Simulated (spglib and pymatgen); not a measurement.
ZnH₂O₂ in P2₁2₁2₁

Space group P2₁2₁2₁ (No. 19); a = 4.795 Å, b = 5.042 Å, c = 8.545 Å, α = β = γ = 90.00°

| atom | site | symmetry | x | y | z |
|---|---|---|---|---|---|
| Zn | 4a | 1 | 0.0734 | 0.6449 | 0.1236 |
| H | 4a | 1 | 0.2542 | 0.1742 | 0.1549 |
| H | 4a | 1 | 0.4623 | 0.3618 | 0.3420 |
| O | 4a | 1 | 0.1804 | 0.3145 | 0.2247 |
| O | 4a | 1 | 0.1133 | 0.1141 | 0.5797 |

### Question
How many optical modes are there at Γ, of which symmetry, and which show in IR and Raman spectra?

### Answer
Point group 222, 20 atoms in the primitive cell, 60 modes. Γ = 15A + 15B1 + 15B2 + 15B3. Acoustic: B1 + B2 + B3. IR active: 14B1 + 14B2 + 14B3. Raman active: 15A + 14B1 + 14B2 + 14B3. Silent: none. (Labels as in phonopy's character tables, standard setting.)

### Question
Can this crystal be polar, piezoelectric or chiral, and how many independent tensor components has it?

### Answer
- Point group: 222
- Centre of inversion: no
- Chiral (Sohncke) group: yes
- Spontaneous polarisation: forbidden
- Dielectric tensor: 3 independent; non-zero ε11, ε22, ε33
- Piezoelectric tensor: 3 independent; non-zero d14, d25, d36
- Elastic tensor: 9 independent; non-zero C11, C12, C13, C22, C23, C33, C44, C55, C66

(Cartesian frame: a along x, b in the xy plane; Voigt indices.)

Coordinates from mp-625830 of the Materials Project (computed, not measured). By spglib and pymatgen, symprec 0.01 Å.
